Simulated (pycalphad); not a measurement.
CALPHAD calculation (pycalphad, COST 507 light-alloy database (1999)), 1 atm. These are 1990s assessments: newer ones move some temperatures and phases. Phase fractions are per mole of atoms. Diffusion is slow at the low end, where real alloys seldom reach equilibrium.

Task: Give the equilibrium state of Mg-1.888Al-1.545Li (wt.%) at 390 K.

Result: hcp, fraction 0.967, with 0.04 Al, 1.1 Li wt.%; ALLI, fraction 0.033, with 77.6 Al, 20.5 Li wt.%.

Task: Give the equilibrium state of Mg-1.888Al-1.545Li (wt.%) at 890 K.

Result: hcp, fraction 0.728, with 1.1 Al, 1.4 Li wt.%; liquid, fraction 0.272, with 4.0 Al, 1.9 Li wt.%.

Database names, with the compositions (at.%) that they take in these runs: ALLI: Li 50 Al 49 Mg 1.
